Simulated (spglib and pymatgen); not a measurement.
## Na$_{4}$Ca$_{2}$SiP$_{4}$: a form to analyse

```yaml
crystal:
  lattice:
    - [4.60477, -7.91064, 0.00000]
    - [4.60477, 7.91064, 0.00000]
    - [-0.24986, 0.00000, 6.98117]
  atoms:
    - { symbol: Na, position: [0.94370, 0.47350, 0.61080] }
    - { symbol: Na, position: [0.47350, 0.94370, 0.11080] }
    - { symbol: Na, position: [0.71940, 0.86220, 0.81240] }
    - { symbol: Na, position: [0.86220, 0.71940, 0.31240] }
    - { symbol: Na, position: [0.13570, 0.28750, 0.78150] }
    - { symbol: Na, position: [0.28750, 0.13570, 0.28150] }
    - { symbol: Na, position: [0.13920, 0.84960, 0.79530] }
    - { symbol: Na, position: [0.84960, 0.13920, 0.29530] }
    - { symbol: Ca, position: [0.52840, 0.05260, 0.61180] }
    - { symbol: Ca, position: [0.05260, 0.52840, 0.11180] }
    - { symbol: Ca, position: [0.53050, 0.47930, 0.61390] }
    - { symbol: Ca, position: [0.47930, 0.53050, 0.11390] }
    - { symbol: Si, position: [0.32950, 0.66270, 0.49960] }
    - { symbol: Si, position: [0.66270, 0.32950, 0.99960] }
    - { symbol: P, position: [0.33570, 0.66010, 0.82820] }
    - { symbol: P, position: [0.66010, 0.33570, 0.32820] }
    - { symbol: P, position: [0.39320, 0.20280, 0.87620] }
    - { symbol: P, position: [0.20280, 0.39320, 0.37620] }
    - { symbol: P, position: [0.80070, 0.60610, 0.91010] }
    - { symbol: P, position: [0.60610, 0.80070, 0.41010] }
    - { symbol: P, position: [0.80610, 0.20150, 0.89620] }
    - { symbol: P, position: [0.20150, 0.80610, 0.39620] }
```

Q: Compute the reciprocal basis b1, b2, b3 (a_i·b_j = 2π δ_ij).

A: rows in 1/Å:
```
 0.6822  -0.3971   0.0244
 0.6822   0.3971   0.0244
 0.0000   0.0000   0.9000
```

Zone volume 0.4877 Å⁻³.

Q: Reduce the Γ-centred 4×4×6 Monkhorst–Pack mesh by symmetry and time reversal: how many points are left?

A: 34 of 96.

The structure is the DFT-relaxed one (GGA, GGA+U or r2SCAN) of Materials Project entry mp-1221207. By spglib and pymatgen, symprec 0.01 Å.
